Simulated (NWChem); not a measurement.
# C₄H₃N₂, doublet; SMILES [c]1cncnc1

All runs: NWChem. Spin-unrestricted. In the optimisation the excess spin sits in a1 (C2v, its own frame). Geometry: optimised at PBE0/def2-SVP, spin-unrestricted. No stability test was run on the SCF state. Level PBE/def2-SVPD: single points from the atomic guess with DIIS by default; each run changes one setting, and all converged runs end within 0.3 mHa of each other. NWChem's automatic level shift, which a small gap switches on, acted in some of these runs.

Problem. Which setting needs the most SCF iterations, or fails (DIIS on 20 Fock matrices; no DIIS, 40 % damping; defaults; no level shifting)?

Solution. no DIIS, 40 % damping, with 25 against 10 for the defaults.
| setting | SCF iterations |
|---|---|
| defaults | 10 |
| no DIIS, 40 % damping | 25 |
| no level shifting | 10 |
| DIIS on 20 Fock matrices | 10 |
